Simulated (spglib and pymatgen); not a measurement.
Space group Pnma (No. 62); a = 11.2481 Å, b = 6.5952 Å, c = 4.9955 Å, α = 90.00°, β = 90.00°, γ = 90.00°

```csv
atom,site,symmetry,x,y,z
Ca,4c,.m.,0.2231,0.2500,0.5224
Mn,4a,-1,0.0000,0.0000,0.0000
Si,4c,.m.,0.4147,0.2500,0.0852
O,8d,1,0.3477,0.0497,0.2193
O,4c,.m.,0.0499,0.2500,0.2699
O,4c,.m.,0.0822,0.7500,0.2583
```

Problem. How many optical modes are there at Γ, of which symmetry, and which show in IR and Raman spectra?

Solution. Point group mmm, 28 atoms in the primitive cell, 84 modes. Γ = 11Ag + 7B1g + 11B2g + 7B3g + 10Au + 14B1u + 10B2u + 14B3u. Acoustic: B1u + B2u + B3u. IR active: 13B1u + 9B2u + 13B3u. Raman active: 11Ag + 7B1g + 11B2g + 7B3g. Silent: 10Au. (Labels as in phonopy's character tables, standard setting.)

Coordinates from mp-1213991 of the Materials Project (computed, not measured). Worked out with spglib and pymatgen to 0.01 Å.
